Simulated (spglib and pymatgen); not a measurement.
## PrBi₃: one structure

```
CELL_PARAMETERS angstrom
     -2.34991     2.34991     5.67654
      2.34991    -2.34991     5.67654
      2.34991     2.34991    -5.67654
ATOMIC_POSITIONS crystal
  Pr 0.00000 0.00000 0.00000
  Bi 0.75000 0.25000 0.50000
  Bi 0.25000 0.75000 0.50000
  Bi 0.50000 0.50000 0.00000
```

### Question
Give the reciprocal lattice vectors (with 2π) and the volume of the Brillouin zone.

### Answer
rows in 1/Å:
```
0.0000  1.3369  0.5534
1.3369  0.0000  0.5534
1.3369  1.3369  0.0000
```

Zone volume 1.978 Å⁻³.

### Question
How many irreducible k-points remain of a Γ-centred 10×10×10 mesh, with time reversal?

### Answer
102 of 1000.

### Question
Give a standard band path and its points in this reciprocal basis.

### Answer
This is not unique; one that fits is the path of Hinuma et al. (seekpath, lattice type tI2): Γ–X, X–P, P–N, N–Γ, Γ–M, M–S, S_0–Γ, X–R, G–M.

| point | k1 | k2 | k3 |
|---|---|---|---|
| Γ | 0.0000 | 0.0000 | 0.0000 |
| X | 0.0000 | 0.0000 | 0.5000 |
| P | 0.2500 | 0.2500 | 0.2500 |
| N | 0.0000 | 0.5000 | 0.0000 |
| M | 0.5000 | 0.5000 | -0.5000 |
| S | 0.2928 | 0.7072 | -0.2928 |
| S_0 | -0.2928 | 0.2928 | 0.2928 |
| R | -0.0857 | 0.0857 | 0.5000 |
| G | 0.5000 | 0.5000 | -0.0857 |

The structure is the DFT-relaxed one (GGA, GGA+U or r2SCAN) of Materials Project entry mp-1186746. (spglib and pymatgen; tolerance 0.01 Å.)
